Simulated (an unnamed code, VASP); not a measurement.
# Cross-check of Ta3N2Cl2 between VASP and the unnamed code, part 2 of 2

One calculation is typed for both programs; each brings its own data sets. How far apart do they land? Of the first pair: The structure shown is the start of the unnamed-code relaxation below; VASP solves that cell, so the two are compared at the walk's first step.

VASP 6.6.1 and the unnamed code.

So far: Starting point; the unnamed code: relaxation, PBEsol.

### 3. VASP: single point, PBEsol, start cell, pair 1

Level of this step: PBEsol, zero-moment start; plane waves and PAW (Cl, Ta_pv, N) (VASP).

The same cell, functional, mesh and smearing now go to VASP, with its own data sets.

Lines of VASP's logs that name or quote its potential files are left out.

INCAR reads:

```
SYSTEM = Ta3N2Cl2
PREC = Accurate
ENCUT = 520
EDIFF = 1E-06
NELM = 200
ISMEAR = -1
SIGMA = 0.05
LREAL = .FALSE.
ALGO = Normal
GGA = PS
NBANDS = 39
ISPIN = 2
MAGMOM = 0 0 0 -0 0 -0 -0
LASPH = .TRUE.
LMAXMIX = 4
LORBIT = 11
LWAVE = .FALSE.
LCHARG = .FALSE.
ISIF = 2
GGA_COMPAT = .FALSE.
KPAR = 2
```

POSCAR reads:

```
Ta3N2Cl2
1.0
    3.1200000000      0.0000000000      0.0000000000
   -1.5600000000      2.7019990000      0.0000000000
    0.0000000000      0.0000000000     23.2000000000
Cl Ta N
2 3 2
Direct
    0.6666666050      0.3333332100      0.6767241379
    0.6666666050      0.3333332100      0.3232758621
    0.3333332717      0.6666665433      0.6034482759
    0.6666666050      0.3333332100      0.5000000000
    0.9999999383      0.9999998767      0.3965517241
    0.9999999383      0.9999998767      0.5517241379
    0.3333332717      0.6666665433      0.4482758621
```

KPOINTS reads:

```
Automatic mesh
0
Gamma
12 12 1
0 0 0
```

The projector-augmented-wave data sets are Cl, Ta_pv and N (PBE family, release 64).

The run is started by

```bash
$ mpirun -np 2 vasp_std
```

Numbers of over 12 decimals in the logs are rounded to 6 here.

Log:

```text
[banner, memory and clock lines left out]
running    2 mpi-ranks, on    1 nodes
 distrk:  each k-point on    1 cores,    2 groups
 distr:  one band on    1 cores,    1 groups

 POSCAR found type information on POSCAR ClTaN
 POSCAR found :  3 types and       7 ions
|                                                                             |
|               ----> ADVICE to this user running VASP <----                  |
|                                                                             |
|     You enforced a specific xc type in the INCAR file but a different       |
|     [... a line on the potential file left out ...]
|     I HOPE YOU KNOW WHAT YOU ARE DOING!                                     |
|                                                                             |

 LDA part: xc-table for (Slater+PW92), standard interpolation
 POSCAR, INCAR and KPOINTS ok, starting setup
 FFT: planning ... GRIDC
 FFT: planning ... GRID_SOFT
 FFT: planning ... GRID
 WAVECAR not read
 entering main loop
       N       E                     dE             d eps       ncg     rms          rms(c)
DAV:   1     0.524608599737E+03    0.52461E+03   -0.30260E+04  3308   0.131E+03
DAV:   2    -0.316383695812E+02   -0.55625E+03   -0.54152E+03  3629   0.361E+02
DAV:   3    -0.709851819375E+02   -0.39347E+02   -0.38417E+02  3648   0.911E+01
DAV:   4    -0.724059656864E+02   -0.14208E+01   -0.14044E+01  3922   0.178E+01
DAV:   5    -0.724418944049E+02   -0.35929E-01   -0.35889E-01  3789   0.278E+00    0.434E+01
DAV:   6    -0.661262602929E+02    0.63156E+01   -0.37729E+01  3798   0.302E+01    0.207E+01
DAV:   7    -0.672149329766E+02   -0.10887E+01   -0.13857E+01  3793   0.232E+01    0.104E+01
DAV:   8    -0.659472204366E+02    0.12677E+01   -0.27251E+01  3837   0.190E+01    0.464E+00
DAV:   9    -0.654287147143E+02    0.51851E+00   -0.17777E+00  3698   0.717E+00    0.151E+00
DAV:  10    -0.653930754293E+02    0.35639E-01   -0.18634E-01  3848   0.304E+00    0.741E-01
DAV:  11    -0.653896624825E+02    0.34129E-02   -0.91273E-02  3770   0.187E+00    0.557E-01
DAV:  12    -0.653879541410E+02    0.17083E-02   -0.11518E-02  3802   0.627E-01    0.279E-01
DAV:  13    -0.653864354502E+02    0.15187E-02   -0.65479E-03  3832   0.455E-01    0.113E-01
DAV:  14    -0.653865517019E+02   -0.11625E-03   -0.51207E-04  3818   0.110E-01    0.522E-02
DAV:  15    -0.653866766532E+02   -0.12495E-03   -0.13593E-04  3844   0.609E-02    0.282E-02
DAV:  16    -0.653867052343E+02   -0.28581E-04   -0.32186E-05  3897   0.342E-02    0.123E-02
DAV:  17    -0.653867988381E+02   -0.93604E-04   -0.31992E-05  3398   0.214E-02    0.119E-02
DAV:  18    -0.653868335108E+02   -0.34673E-04   -0.74744E-06  3477   0.834E-03    0.105E-02
DAV:  19    -0.653868397961E+02   -0.62853E-05   -0.51746E-07  2604   0.328E-03    0.691E-03
DAV:  20    -0.653868543292E+02   -0.14533E-04   -0.15253E-06  2811   0.423E-03    0.470E-03
DAV:  21    -0.653868589592E+02   -0.46300E-05   -0.72551E-07  2666   0.376E-03    0.298E-03
DAV:  22    -0.653868602277E+02   -0.12685E-05   -0.10469E-07  2189   0.161E-03    0.125E-03
DAV:  23    -0.653868627329E+02   -0.25053E-05   -0.22903E-07  2349   0.142E-03    0.149E-03
DAV:  24    -0.653868633223E+02   -0.58937E-06   -0.13065E-07  2497   0.803E-04
   1 F= -.65386863E+02 E0= -.65375509E+02  d E =-.227095E-01  mag=     0.0000
```

From OUTCAR (step 3):

```text
ion  position               nearest neighbor table
   1  0.667  0.333  0.677-   3 2.48   3 2.48   3 2.48
   2  0.667  0.333  0.323-   5 2.48   5 2.48   5 2.48
   3  0.333  0.667  0.603-   6 2.16   6 2.16   6 2.16   1 2.48   1 2.48   1 2.48   4 3.00   4 3.00
                             4 3.00
   4  0.667  0.333  0.500-   7 2.16   6 2.16   6 2.16   7 2.16   7 2.16   6 2.16   3 3.00   5 3.00
                             5 3.00   3 3.00   3 3.00   5 3.00
   5  1.000  1.000  0.397-   7 2.16   7 2.16   7 2.16   2 2.48   2 2.48   2 2.48   4 3.00   4 3.00
                             4 3.00
   6  1.000  1.000  0.552-   4 2.16   3 2.16   4 2.16   4 2.16   3 2.16   3 2.16
   7  0.333  0.667  0.448-   4 2.16   5 2.16   4 2.16   4 2.16   5 2.16   5 2.16

  LATTYP: Found a hexagonal cell.
 ALAT       =     3.1200000000
 C/A-ratio  =     7.4358974359

 Subroutine GETGRP returns: Found 12 space group operations
 (whereof  6 operations were pure point group operations)

The static configuration has the point symmetry C_3v.
 The point group associated with its full space group is D_3d.

 Found     19 irreducible k-points:

   k-points           NKPTS =     19   k-points in BZ     NKDIM =     19   number of bands    NBANDS=     39

   dimension x,y,z NGX =    24 NGY =   24 NGZ =  180
   dimension x,y,z NGXF=    48 NGYF=   48 NGZF=  360

   ENCUT  =  520.0 eV  38.22 Ry    6.18 a.u.   5.80  5.80 43.14*2*pi/ulx,y,z

   NELECT =      57.0000    total number of electrons

 k-points in reciprocal lattice and weights: Automatic mesh
   0.00000000  0.00000000  0.00000000       0.007
   0.08333333  0.00000000  0.00000000       0.042
   0.16666667  0.00000000  0.00000000       0.042
   0.25000000 -0.00000000  0.00000000       0.042
   0.33333333 -0.00000000  0.00000000       0.042
   0.41666667  0.00000000  0.00000000       0.042
   0.50000000 -0.00000000  0.00000000       0.021
   0.08333333  0.08333333  0.00000000       0.042
   0.16666667  0.08333333  0.00000000       0.083
[...]
0.33333333  0.25000000  0.00000000       0.083
   0.33333333  0.33333333  0.00000000       0.014

 average (electrostatic) potential at core
       1 -96.2068       2 -96.2068       3 -41.1904       4 -41.7695       5 -41.1904
       6 -68.5626       7 -68.5626

 E-fermi :   2.3811

 spin component 1
 k-point     1 :       0.0000    0.0000    0.0000
  band No.  band energies     occupation
    ...
     27       0.3347      1.00000
     28       0.4912      1.00000
     29       1.4711      1.00000
     30       2.0156      0.99933
     31       2.0156      0.99933
     32       2.5832      0.01727
     33       3.0015      0.00000
     34       3.0015      0.00000
     35       3.8394      0.00000
     36       3.8394      0.00000
    ...

 k-point     2 :       0.0833    0.0000    0.0000
  band No.  band energies     occupation
    ...
     27       0.5769      1.00000
     28       0.6817      1.00000
     29       1.6749      1.00000
     30       1.7653      1.00000
     31       2.2021      0.97291
     32       3.0005      0.00000
     33       3.1092      0.00000
     34       3.1150      0.00000
     35       3.7981      0.00000
     36       3.9589      0.00000
    ...

 k-point     3 :       0.1667    0.0000    0.0000
  band No.  band energies     occupation
    ...
     26      -0.7395      1.00000
     27       1.1058      1.00000
     28       1.1499      1.00000
     29       1.2342      1.00000
     30       2.0744      0.99784
     31       2.6488      0.00471
     32       3.1526      0.00000
     33       3.4425      0.00000
     34       3.8646      0.00000
     35       4.2831      0.00000
    ...

 k-point     4 :       0.2500   -0.0000    0.0000
  band No.  band energies     occupation
    ...
     25      -2.5892      1.00000
     26      -1.4817      1.00000
     27       0.7714      1.00000
     28       1.6762      1.00000
     29       1.9572      0.99979
     30       2.4711      0.14188
     31       3.2313      0.00000
     32       3.2697      0.00000
     33       3.8168      0.00000
     34       4.1935      0.00000
    ...

 k-point     5 :       0.3333   -0.0000    0.0000
  band No.  band energies     occupation
    ...
     23      -3.3920      1.00000
     24      -3.0213      1.00000
     25      -2.6950      1.00000
     26      -2.0862      1.00000
     27       0.4400      1.00000
     28       2.4123      0.34892
     29       2.9112      0.00002
     30       3.1154      0.00000
     31       3.1645      0.00000
     32       4.0305      0.00000
    ...

 k-point     6 :       0.4167    0.0000    0.0000
  band No.  band energies     occupation
    ...
     23      -3.4631      1.00000
     24      -3.1071      1.00000
     25      -2.6917      1.00000
     26      -2.4729      1.00000
     27       0.2442      1.00000
     28       2.9888      0.00001
     29       3.3433      0.00000
     30       3.7569      0.00000
     31       4.0210      0.00000
     32       4.5244      0.00000
    ...

  Total        4.4817472      4.4817463      6.3274140      0.0000000      0.0000000      0.0000000
  in kB       36.7138707     36.7138637     51.8333252      0.0000000      0.0000000      0.0000000
  external PRESSURE =      41.7536865 kB  Pullay stress =       0.0000000 kB

  energy-cutoff  :      520.00
  volume of cell :      195.58
      direct lattice vectors                 reciprocal lattice vectors
     3.120000000  0.000000000  0.000000000     0.320512821  0.185048181  0.000000000
    -1.560000000  2.701999000  0.000000000     0.000000000  0.370096362  0.000000000
     0.000000000  0.000000000 23.200000000     0.000000000  0.000000000  0.043103448

 POSITION                                       TOTAL-FORCE (eV/Angst)
 -----------------------------------------------------------------------------------
      1.56000      0.90067     15.70000         0.000000     -0.000000      1.303014
      1.56000      0.90067      7.50000         0.000000     -0.000000     -1.303014
      0.00000      1.80133     14.00000         0.000000      0.000000     -0.692815
      1.56000      0.90067     11.60000        -0.000000      0.000000      0.000000
      1.56000      2.70200      9.20000         0.000000      0.000000      0.692815
      1.56000      2.70200     12.80000        -0.000000     -0.000000     -0.400874
      0.00000      1.80133     10.40000         0.000000      0.000000      0.400874
 -----------------------------------------------------------------------------------
    total drift:                               -0.000000      0.001142      0.000097

  FREE ENERGIE OF THE ION-ELECTRON SYSTEM (eV)
  ---------------------------------------------------
  free  energy   TOTEN  =       -65.3868633223 eV

  energy  without entropy=      -65.3641538476  energy(sigma->0) =      -65.37550858

 total charge
# of ion       s       p       d       tot
------------------------------------------
    1        1.596   3.532   0.000   5.128
    2        1.596   3.532   0.000   5.128
    3        0.262   6.196   2.587   9.045
    4        0.280   6.252   2.485   9.017
    5        0.262   6.196   2.587   9.045
    6        1.221   2.549   0.000   3.770
    7        1.221   2.549   0.000   3.770
--------------------------------------------------
tot          6.437  30.805   7.659  44.901

 magnetization (x)
# of ion       s       p       d       tot
------------------------------------------
    1       -0.000  -0.000   0.000  -0.000
    2       -0.000  -0.000   0.000  -0.000
    3       -0.000  -0.000   0.000   0.000
    4       -0.000  -0.000  -0.000  -0.000
    5       -0.000  -0.000   0.000   0.000
    6        0.000   0.000   0.000   0.000
    7        0.000   0.000   0.000   0.000
--------------------------------------------------
tot          0.000  -0.000  -0.000  -0.000

[... 2 further parts left out ...]
```

This run allows spin, but its moments start at zero, where symmetry between the spins tends to hold them. Its electron count is odd, so without a moment it is a metal by construction.

### 4. Side by side

Known differences besides the potentials themselves: the data sets hold 63 valence electrons in the unnamed code (on its default PAW (the set named soft_2) files) and 57 in VASP; the cutoff is 420 eV in the unnamed code and 520 eV in VASP; the unnamed code makes its cores anew for this functional, VASP keeps those of its PBE data sets. Total energies have different zeros and are not compared.

Forces (eV/Å; atoms numbered as in POSCAR):

```csv
atom,"unnamed code x, y, z","VASP x, y, z"
Cl1,"0.000, 0.000, 1.251","0.000, 0.000, 1.303"
Cl2,"0.000, 0.000, -1.251","0.000, 0.000, -1.303"
Ta3,"0.000, 0.000, -0.699","0.000, 0.000, -0.693"
Ta4,"0.000, 0.000, 0.000","0.000, 0.000, 0.000"
Ta5,"0.000, 0.000, 0.699","0.000, 0.000, 0.693"
N6,"0.000, 0.000, -0.412","0.000, 0.000, -0.401"
N7,"0.000, 0.000, 0.412","0.000, 0.000, 0.401"
```

The forces differ by 16 meV/Å r.m.s., which is 3.5 % of the r.m.s. force of 0.472 eV/Å (both taken over all components). Moments aren't recorded for both runs of this pair, so they may hold unlike magnetic states. Where the cell holds vacuum, a pressure given here is an average over it and none of the material.

### 5. What the set-up changes

Further runs change the set-up of one program: the unnamed code's method, potentials or start, or VASP's data sets, cutoff or form of LDA. The table gives that difference for each run.

```csv
run,r.m.s. force difference (meV/Å)
as above,16
"VASP with the data sets Cl, Ta_sv_GW and N",8.1
```

### 6. The unnamed code: relaxation, PBEsol

This run makes the geometry at which the two programs are then compared.

The structure compared here is the end of the unnamed-code relaxation.

This is the run of step 2 again, met here at its other cell.

### 7. VASP: single point, PBEsol, cell relaxed in part, pair 2

The same cell, functional, mesh and smearing now go to VASP, with its own data sets.

Changes to INCAR since step 3:

```diff
@@ -2,3 +2,3 @@
 PREC = Accurate
-ENCUT = 520
+ENCUT = 600
 EDIFF = 1E-06
```

POSCAR reads:

```
Ta3N2Cl2
1.0
    3.1311574913      0.0000000000      0.0000000000
   -1.5655787457      2.7116619307      0.0000000000
    0.0000000000      0.0000000000     23.2000000000
Cl Ta N
2 3 2
Direct
    0.6666666667      0.3333333333      0.6827231562
    0.6666666667      0.3333333333      0.3172768438
    0.3333333334      0.6666666666      0.6045286984
    0.6666666667      0.3333333333      0.5000000000
    0.0000000000      1.0000000000      0.3954713016
    0.0000000000      1.0000000000      0.5514703785
    0.3333333334      0.6666666666      0.4485296215
```

KPOINTS is that of step 3.

The run is started by

```bash
$ mpirun -np 2 vasp_std
```

Log:

```text
[banner, memory and clock lines left out]
running    2 mpi-ranks, on    1 nodes
[...]
[... a notice as in an earlier step ...]

 LDA part: xc-table for (Slater+PW92), standard interpolation
 POSCAR, INCAR and KPOINTS ok, starting setup
[...]
entering main loop
       N       E                     dE             d eps       ncg     rms          rms(c)
DAV:   1     0.552674597835E+03    0.55267E+03   -0.32148E+04  3260   0.146E+03
DAV:   2    -0.284598854996E+02   -0.58113E+03   -0.56566E+03  3607   0.377E+02
DAV:   3    -0.709056989871E+02   -0.42446E+02   -0.41489E+02  3712   0.953E+01
DAV:   4    -0.724309869556E+02   -0.15253E+01   -0.15086E+01  3904   0.188E+01
[...]
DAV:  23    -0.655736665299E+02   -0.12679E-05   -0.12001E-07  2247   0.134E-03    0.108E-03
DAV:  24    -0.655736678843E+02   -0.13544E-05   -0.14502E-07  2552   0.872E-04    0.612E-04
DAV:  25    -0.655736683532E+02   -0.46892E-06   -0.15203E-08  2035   0.620E-04
   1 F= -.65573668E+02 E0= -.65558649E+02  d E =-.300383E-01  mag=     0.0000
```

From OUTCAR (step 7):

```text
  Total        0.3097010      0.3097010      0.3666240     -0.0000000      0.0000000      0.0000000
  in kB        2.5189800      2.5189800      2.9819683     -0.0000000      0.0000000      0.0000000
  external PRESSURE =       2.6733094 kB  Pullay stress =       0.0000000 kB

 POSITION                                       TOTAL-FORCE (eV/Angst)
 -----------------------------------------------------------------------------------
      1.56558      0.90389     15.83918        -0.000000      0.000000      0.030330
      1.56558      0.90389      7.36082         0.000000     -0.000000     -0.030330
      0.00000      1.80777     14.02507        -0.000000      0.000000      0.035674
      1.56558      0.90389     11.60000         0.000000      0.000000      0.000000
      0.00000      0.00000      9.17493         0.000000      0.000000     -0.035674
      0.00000      0.00000     12.79411         0.000000     -0.000000      0.006590
      0.00000      1.80777     10.40589        -0.000000      0.000000     -0.006590
 -----------------------------------------------------------------------------------
    total drift:                               -0.000000      0.000000     -0.000052

  FREE ENERGIE OF THE ION-ELECTRON SYSTEM (eV)
  ---------------------------------------------------
  free  energy   TOTEN  =       -65.5736683532 eV

  energy  without entropy=      -65.5436301015  energy(sigma->0) =      -65.55864923

 magnetization (x)
# of ion       s       p       d       tot
------------------------------------------
    1       -0.000  -0.000   0.000  -0.000
    2       -0.000  -0.000   0.000  -0.000
    3        0.000   0.000   0.000   0.000
    4        0.000   0.000   0.000   0.000
    5        0.000   0.000   0.000   0.000
    6       -0.000  -0.000   0.000  -0.000
    7       -0.000  -0.000   0.000  -0.000
--------------------------------------------------
tot         -0.000  -0.000   0.000   0.000

[... 1 part as in an earlier step ...]

[... 2 further parts left out ...]
[key lines of the parts left out:]
E-fermi :   2.0515
```

### 8. Comparison

What differs besides the data sets and the points named for the pairs above, as far as they apply: the data sets hold 63 valence electrons in the unnamed code (on its default PAW (the set named soft_2) files) and 57 in VASP; the cutoff is 420 eV in the unnamed code and 600 eV in VASP; the unnamed code's pressure holds a Pulay correction, VASP's none. Total energies have different zeros and are not compared.

The two programs side by side:

```csv
quantity,unnamed code,VASP,difference
pressure (GPa),0.02,0.27,-0.24
```

The largest component of a force difference here is 34 meV/Å. Where the cell holds vacuum, a pressure given here is an average over it and none of the material.

### 9. Summary of results

```yaml
r_m_s_force_difference_single_point_pbesol_start_cell_pair_1: 3.5 % of the r.m.s. force
r_m_s_force_difference_single_point_pbesol_cell_relaxed_in_part_pair_2: 13 meV/Å
```

What this shows: The r.m.s. force difference is 3.5 % of the r.m.s. force (single point, PBEsol, start cell, pair 1), beyond the 3 % picked in this series as the mark of a large difference. The data sets hold unlike numbers of valence electrons (63 in the unnamed code and 57 in VASP), so part of the differences may come from the potentials. Single point, PBEsol, start cell, pair 1, VASP with the data sets Cl, Ta_sv_GW and N: r.m.s. force difference goes from 16 to 8.1 meV/Å. What causes the difference of the single point, PBEsol, cell relaxed in part, pair 2 pair stays open here. Such differences can come from data sets, numerical settings and the points named under the comparisons, not from the functional's error against experiment.

[Lines on the potential files, build, host, timing and source positions are cut from VASP's logs without a mark.]

[Logs are printed without paths, hosts, clocks, repeated set-up lines and the standing remarks that a program may print on its own settings, such as how far it seeks lower states.]

[Hosts, paths, dates, database ids (printed as entryN), source tags and the programs' standing remarks are cut or masked in the printed files.]

[VASP runs that did not converge can be left out without a line of their own.]
